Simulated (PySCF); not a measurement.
Input for PySCF: R-MP2/6-31G* on PH3 (SMILES P) with ghost functions, monomers drawn apart or pushed together.

```python
from pyscf import gto, scf, dft, mp
from pyscf.data.elements import chemcore

mol = gto.M(
    atom='''
    P    -0.46283783   -0.26473773   -0.37226288
    H     0.86824069    0.18492822   -0.52117935
    H    -0.71969000   -0.34559994   -1.76635314
    H    -1.00911237    1.02969466   -0.22386167
    ghost-N   -0.34964902   -1.16597918    2.76918427
    ghost-C    0.22152887    0.03379829    3.01523463
    ghost-O    0.45380495    0.87873327    2.17572640
    ghost-H   -0.61155602   -1.39949389    1.82076738
    ghost-H   -0.51475729   -1.82281105    3.51074753
    ghost-H    0.46539529    0.18134391    4.08308669
    ''',
    basis='6-31g*',
    cart=True,
    charge=0, spin=0, verbose=3, max_memory=1800)
mf = scf.RHF(mol)
mf.conv_tol = 1e-8
mf.max_cycle = 100
mf.kernel()
if not mf.converged:
    mf = mf.newton().run(mf.mo_coeff, mf.mo_occ)
pt = mp.MP2(mf, frozen=chemcore(mol)).run()
```

Program output:

```
converged SCF energy = -342.447953286326
E(RMP2) = -342.553425661246  E_corr = -0.105472374920238
E(SCS-RMP2) = -342.559412815723  E_corr = -0.111459529396792
```

The run converged.

Cost: around 1.5 core-seconds (rough).
